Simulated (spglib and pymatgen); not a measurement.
```
CELL_PARAMETERS angstrom
      1.78229     1.02901     9.52316
     -1.78229     1.02901     9.52316
      0.00000    -2.05802     9.52316
ATOMIC_POSITIONS crystal
  Hf 0.87877 0.87877 0.87877
  Hf 0.12123 0.12123 0.12123
  N  0.80344 0.80344 0.80344
  N  0.19656 0.19656 0.19656
  Cl 0.60861 0.60861 0.60861
  Cl 0.39139 0.39139 0.39139
```

Q: Write the same structure as an XYZ file.

A: 
```xyz
6
Lattice="1.7823 1.0290 9.5232 -1.7823 1.0290 9.5232 0.0000 -2.0580 9.5232" Properties=species:S:1:pos:R:3 pbc="T T T"
Hf     0.0000     0.0000    25.1060
Hf     0.0000     0.0000     3.4635
N      0.0000     0.0000    22.9539
N      0.0000     0.0000     5.6156
Cl     0.0000     0.0000    17.3876
Cl     0.0000     0.0000    11.1819
```

Coordinates from mp-541911 of the Materials Project (computed, not measured). By spglib and pymatgen, symprec 0.01 Å.
